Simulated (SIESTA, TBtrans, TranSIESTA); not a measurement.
# SZP against a PBE, DZP reference: molecules between atomic chains

How far does the conductance move between the reference level (PBE, DZP, open boundaries) and SZP, and what does the change save or cost?

Set-up. SIESTA 5.4.2 with TranSIESTA and TBtrans: numerical atomic orbitals, PseudoDojo norm-conserving files converted to PSML, energy shift 0.01 Ry unless named, half-infinite leads by self-energies, 300 K. The conductance is the thermal mean of T(E) in units of G0 = 2e²/h for one cell. Reference: PBE, DZP, open boundaries. Compared level: one orbital a valence shell with polarisation. Both levels of a row ran on one geometry, relaxed or as built as listed.

What came out:

```tsv
row	junction	relaxed	channels of the lead, reference	G (G0), reference	G (G0), SZP	ratio	r.m.s. difference of T(E), ±0.6 eV	core-min, reference	core-min, SZP
1	pyrimidinedithiolate between two Pt chains	partly	4.00	0.862	0.904	1.05	0.12	3.4	2.1
2	methylbenzenedithiolate between two Ag chains	no	1.00	0.603	0.472	0.782	0.11	3.4	2.9
3	phenylene between two Al chains	yes	2.00	0.569	0.596	1.05	0.039	3.8	2.9
4	bithiophenedithiolate between two C chains	no	2.00	0.137	0.157	1.15	0.046	2.1	2.0
5	2,7-naphthalenedithiolate between two Pt chains	partly	4.00	0.0549	0.0261	0.475	0.054	11	9.2
6	1,2-ethanediamine between two C chains	yes	2.00	0.0158	0.0183	1.16	0.0023	2.3	1.5
7	1,4-butanediamine between two Ag chains	no	1.00	0.00310	0.00340	1.10	8.0e−4	2.1	2.2
8	tetrafluorobenzenedithiolate between two Ag chains	yes	1.00	2.68e−4	4.92e−4	1.84	2.0e−4	2.1	2.3
```

What this shows: 3 of the 8 junctions come within 10 % of PBE with DZP, and 7 within a factor of 2. The geometric mean of the ratios, exp of the mean of their logarithms, is exp(0.011) = 1.01; ratios over 1.02: 6, under 0.98: 2; without the row that departs most the mean is 1.13. The largest departure in the logarithm is row 5 (2,7-naphthalenedithiolate between two Pt chains), a ratio of 0.475. For the 5 junctions whose T(E_F) is under a tenth of their lead's channels the median departure is a factor of 1.16, for the other 3 a factor of 1.05. The cost is 0.64 to 1.1 times that of the reference, 0.83 at the median.

**Limits.** DZP is a reference here, not the truth: the basis is incomplete, most of all across vacuum, semilocal functionals misplace levels, and spin-orbit coupling is left out. No row is spin-polarised, though low-coordinated Pt can carry moments. Times come from shared hosts. Of the 296 sessions of this class, the number left out whole is 172, for an early edition of the runs, faulty files, no convergence, a gapped lead or one at a band edge, G over 15 % from T(E_F), a Fermi level near vacuum, forces over 9 eV/Å or a relaxation far from its end, over 0.1 electron out of balance, couplings past the next layer or a poor join to the electrodes, a rerun that disagreed, or no guest. 89 sessions, partly the same, have records that are kept apart from joined tables.

Measured cost of this study's runs, whether or not they are used above (PBE), on shared hosts:

| program | run | formula | atoms | k-mesh | basis | transverse mesh | hardware | runs | wall time |
| --- | --- | --- | --- | --- | --- | --- | --- | --- | --- |
| SIESTA | SCF | Pt; C | 4 to 6 | 1×1×2 | DZP; SZP | 1×1 | 2 MPI ranks of Intel Xeon 6975P-C (Granite Rapids) | 4 | 4.9 to 14 s each |
| TranSIESTA | SCF | HPt6C2SN; H4C9N | 22 to 28 | 1×1×2 | DZP; SZP | 1×1 | 2 MPI ranks of Intel Xeon 6975P-C (Granite Rapids) | 4 | 37 to 84 s each |
| TBtrans | transmission | HPt6C2SN; H4C9N | 22 to 28 | 1×1×2 | DZP; SZP | 1×1 | 2 MPI ranks of Intel Xeon 6975P-C (Granite Rapids) | 4 | 1.8 to 5.9 s each |
| SIESTA | SCF | Ag | 3 | 1×1×2 | DZP; SZP | 1×1 | 1 thread of Intel Xeon 6975P-C (Granite Rapids) | 2 | 22 s each |
| TranSIESTA | SCF | Ag10H6C7S2 | 25 | 1×1×2 | DZP; SZP | 1×1 | 1 thread of Intel Xeon 6975P-C (Granite Rapids) | 2 | 2.5 to 2.9 min each |
| TBtrans | transmission | Ag10H6C7S2 | 25 | 1×1×2 | DZP; SZP | 1×1 | 1 thread of Intel Xeon 6975P-C (Granite Rapids) | 2 | 2.8 to 5.8 s each |
| SIESTA | relaxation | Al6H2C3 | 22 | 1×1×3 | DZP | – | 2 MPI ranks of Intel Xeon Platinum 8259CL at 2.50GHz (Skylake/Cascade Lake) | 1 | 8 min |
| SIESTA | SCF | Al | 4 | 1×1×2 | DZP; SZP | 1×1 | 2 MPI ranks of Intel Xeon Platinum 8259CL at 2.50GHz (Skylake/Cascade Lake) | 2 | 8.2 to 14 s each |
| TranSIESTA | SCF | Al6H2C3 | 22 | 1×1×2 | DZP; SZP | 1×1 | 2 MPI ranks of Intel Xeon Platinum 8259CL at 2.50GHz (Skylake/Cascade Lake) | 2 | 78 to 97 s each |
| TBtrans | transmission | Al6H2C3 | 22 | 1×1×2 | DZP; SZP | 1×1 | 2 MPI ranks of Intel Xeon Platinum 8259CL at 2.50GHz (Skylake/Cascade Lake) | 2 | 1.8 to 2.8 s each |
| SIESTA | SCF | C; Ag | 3 to 6 | 1×1×2 | DZP; SZP | 1×1 | 1 thread of Intel Xeon Platinum 8488C (Sapphire Rapids) | 4 | 10 to 25 s each |
| TranSIESTA | SCF | HC6S; Ag5H6C2N | 28 to 32 | 1×1×2 | DZP; SZP | 1×1 | 1 thread of Intel Xeon Platinum 8488C (Sapphire Rapids) | 4 | 97 s to 1.9 min each |
| TBtrans | transmission | HC6S; Ag5H6C2N | 28 to 32 | 1×1×2 | DZP; SZP | 1×1 | 1 thread of Intel Xeon Platinum 8488C (Sapphire Rapids) | 4 | 3.7 to 8.1 s each |
| SIESTA | SCF | Pt | 4 | 1×1×2 | DZP; SZP | 1×1 | 4 MPI ranks of Intel Xeon at 2.50GHz (Skylake/Cascade Lake) | 2 | 13 to 14 s each |
| TranSIESTA | SCF | H3Pt6C5S | 30 | 1×1×2 | DZP; SZP | 1×1 | 4 MPI ranks of Intel Xeon at 2.50GHz (Skylake/Cascade Lake) | 2 | 2 to 2.5 min each |
| TBtrans | transmission | H3Pt6C5S | 30 | 1×1×2 | DZP; SZP | 1×1 | 4 MPI ranks of Intel Xeon at 2.50GHz (Skylake/Cascade Lake) | 2 | 3.4 to 7.1 s each |
| SIESTA | relaxation | H4C9N | 28 | 1×1×4 | DZP | – | 2 MPI ranks of Intel Xeon 6975P-C (Granite Rapids) | 1 | 6.3 min |
| SIESTA | relaxation | Ag5C3SF2 | 22 | 1×1×3 | DZP | – | 2 MPI ranks of AMD EPYC 9R45 (Zen 5) | 1 | 4.4 min |
| SIESTA | SCF | Ag | 3 | 1×1×2 | DZP; SZP | 1×1 | 2 MPI ranks of AMD EPYC 9R45 (Zen 5) | 2 | 5.9 to 6.7 s each |
| TranSIESTA | SCF | Ag5C3SF2 | 22 | 1×1×2 | DZP; SZP | 1×1 | 2 MPI ranks of AMD EPYC 9R45 (Zen 5) | 2 | 55 to 61 s each |
| TBtrans | transmission | Ag5C3SF2 | 22 | 1×1×2 | DZP; SZP | 1×1 | 2 MPI ranks of AMD EPYC 9R45 (Zen 5) | 2 | 1.2 to 1.8 s each |

Each time is that of one step. Some steps read the files of earlier runs, which need not all be listed here.

[Logs are printed without paths, hosts, clocks, repeated set-up lines and the standing remarks that a program may print on its own settings, such as how far it seeks lower states.]
